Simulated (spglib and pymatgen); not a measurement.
Space group P2₁/m (No. 11); a = 8.3533 Å, b = 3.7727 Å, c = 11.3718 Å, α = 90.00°, β = 100.84°, γ = 90.00°

| atom | site | symmetry | x | y | z |
|---|---|---|---|---|---|
| La | 2e | m | 0.7917 | 0.2500 | 0.1117 |
| La | 2e | m | 0.3929 | 0.2500 | 0.1868 |
| La | 2e | m | 0.2862 | 0.2500 | 0.6025 |
| B | 2e | m | 0.5347 | 0.7500 | 0.0414 |
| C | 2e | m | 0.3933 | 0.2500 | 0.8189 |
| Cl | 2e | m | 0.6439 | 0.2500 | 0.5951 |
| Cl | 2e | m | 0.0941 | 0.7500 | 0.1241 |
| Cl | 2e | m | 0.0322 | 0.7500 | 0.6361 |

Q: Expand the sites to the full conventional cell.

A: 16 atoms, in fractional coordinates:

```json
[
 {"atom": "La", "x": "0.2083", "y": "0.7500", "z": "0.8883"},
 {"atom": "La", "x": "0.7917", "y": "0.2500", "z": "0.1117"},
 {"atom": "La", "x": "0.3929", "y": "0.2500", "z": "0.1868"},
 {"atom": "La", "x": "0.6071", "y": "0.7500", "z": "0.8132"},
 {"atom": "La", "x": "0.2862", "y": "0.2500", "z": "0.6025"},
 {"atom": "La", "x": "0.7138", "y": "0.7500", "z": "0.3975"},
 {"atom": "B", "x": "0.4653", "y": "0.2500", "z": "0.9586"},
 {"atom": "B", "x": "0.5347", "y": "0.7500", "z": "0.0414"},
 {"atom": "C", "x": "0.3933", "y": "0.2500", "z": "0.8189"},
 {"atom": "C", "x": "0.6067", "y": "0.7500", "z": "0.1811"},
 {"atom": "Cl", "x": "0.3561", "y": "0.7500", "z": "0.4049"},
 {"atom": "Cl", "x": "0.6439", "y": "0.2500", "z": "0.5951"},
 {"atom": "Cl", "x": "0.0941", "y": "0.7500", "z": "0.1241"},
 {"atom": "Cl", "x": "0.9059", "y": "0.2500", "z": "0.8759"},
 {"atom": "Cl", "x": "0.0322", "y": "0.7500", "z": "0.6361"},
 {"atom": "Cl", "x": "0.9678", "y": "0.2500", "z": "0.3639"}
]
```

The structure is the DFT-relaxed one (GGA, GGA+U or r2SCAN) of Materials Project entry mp-571135. By spglib and pymatgen, symprec 0.01 Å.
